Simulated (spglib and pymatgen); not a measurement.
This cell was written in a non-standard basis with a shifted origin.

```
CELL_PARAMETERS angstrom
      0.00000     0.00000    -3.10718
      0.00000   -10.29242     3.10718
    -10.29242     0.00000     3.10718
ATOMIC_POSITIONS crystal
  Li 0.14119 0.27700 0.97965
  Li 0.43651 0.92466 0.62731
  Li 0.78885 0.42466 0.47965
  Li 0.78885 0.77700 0.12731
  Sn 0.65457 0.89457 0.37546
  Sn 0.92313 0.52885 0.00974
  Sn 0.06709 0.80709 0.87546
  Sn 0.51061 0.39457 0.73150
  Sn 0.65457 0.67281 0.59722
  Sn 0.28885 0.60083 0.30348
  Sn 0.06709 0.17281 0.50974
  Sn 0.92313 0.30709 0.23150
  Sn 0.51061 0.02885 0.09722
  Sn 0.28885 0.10083 0.80348
```

Problem. What is the symmetry of this crystal? Give space group, standard cell and sites.

Solution. Tetragonal, point group 4/mmm, Pearson symbol tP14; the primitive cell holds 14 atoms. Sites, in one of the equivalent choices of origin:

Space group P4/mbm (No. 127); a = 10.2924 Å, b = 10.2924 Å, c = 3.1072 Å, α = 90.00°, β = 90.00°, γ = 90.00°

```tsv
atom	site	symmetry	x	y	z
Li	4h	m.2m	0.3238	0.1762	0.5000
Sn	8i	m..	0.0720	0.2063	0.0000
Sn	2d	m.mm	0.0000	0.5000	0.0000
```

The structure is the DFT-relaxed one (GGA, GGA+U or r2SCAN) of Materials Project entry mp-7924. Analysis: spglib and pymatgen, 0.01 Å.
